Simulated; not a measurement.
In doubt: masses and optical values from hybrid runs of this build are listed as unsure (in some of the runs), which bears on the screening that GW takes from such a start.

System: Ti2CO2/Ti2CO2 (MXene bilayer).

The cell holds 10 atoms: 2 C, 4 Ti and 4 O. Cell: a = 2.983 Å, b = 2.983 Å, c = 46.400 Å, α = 90.0°, β = 90.0°, γ = 120.0°. Regions: layer 1 (Ti2CO2), 5 atoms (1 C, 2 Ti and 2 O); layer 2 (Ti2CO2), 5 atoms (1 C, 2 Ti and 2 O). Vacuum lies along c.

```xyz
10
Lattice="2.9827 0.0000 0.0000 -1.4913 2.5831 0.0000 0.0000 0.0000 46.4000" Properties=species:S:1:pos:R:3
C     0.0000    0.0000   19.6083
Ti    0.0000    1.7220   20.9001
Ti    1.4913    0.8610   18.3162
O     1.4913    0.8610   21.8046
O     0.0000    1.7220   17.4065
C     0.0000    1.7220   26.7917
Ti    1.4913    0.8610   28.0838
Ti    0.0000    0.0000   25.4999
O     0.0000    0.0000   28.9935
O     1.4913    0.8610   24.5954
```

The structure was relaxed with PBEsol-D3(BJ). The runs that relaxed it are not among those shown.

Gaps computed with an electronic-structure code without a self-energy: HSE06 0.98 eV.

Q: What gap should G0W0 on HSE06 give (6×6×1 mesh, 153 empty bands, screening to 33 eV, PAW set soft_1 files)?

About 1.07 eV: on its mesh the run moves the gap from 0.98 eV by +0.08 eV. Bands and cutoff are finite, so the gap is not at the basis limit. The miss can reach some tenths of an eV and take either sign; the mesh is an error of its own. Mesh or cutoff lie under what a gap needs, so these runs test behaviour and cost; their gaps are not to be quoted. The mesh in the plane is coarse for a sheet; gap and any exciton binding can still move on denser ones.

Measured cost of this study's runs, whether or not they are used above (HSE06, Ti2CO2, 10 atoms, k-mesh 6×6×1, cutoff 420 eV), all on 4 threads of Arm Neoverse V1, shared host:

| run | empty bands | screening cutoff | frequencies | wall time |
| --- | --- | --- | --- | --- |
| SCF and bands | – | – | – | 2.5 min |
| G0W0 | 153 | 33 eV | contour deformation | 5.9 min |

[Paths, hosts, dates, memory and timing lines, banners, echoed tables and standing remarks are left out of the program output.]

[Logs are printed without paths, hosts, clocks, repeated set-up lines and the standing remarks that a program may print on its own settings, such as how far it seeks lower states.]

[Runs of the session that timed out or met a known fault of the program may be left out.]

[Cells called generated may have been cut or substituted from an entry of the Crystallography Open Database or the Materials Project.]

[Hosts, paths, dates, database ids (printed as entryN), source tags and the programs' standing remarks are cut or masked in the printed files.]
